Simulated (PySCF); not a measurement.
Computed with B3LYP-D3(BJ)/def2-TZVP (PySCF). Gas-phase values, no solvent. B3LYP has the VWN-RPA correlation part, as in Gaussian. 

Reference species (SMILES): `C[C]C` (near-degenerate triplet) (neutral, multiplicity 3).

- highest occupied spin orbital: -5.05 eV

Changed species: `C[CH]` (lower triplet) (X = H, multiplicity 3; the reference has X = methyl, multiplicity 3).

Task: Predict the effect on the highest occupied spin orbital.

Result: the highest occupied spin orbital falls by 0.71 eV, to -5.76 eV.
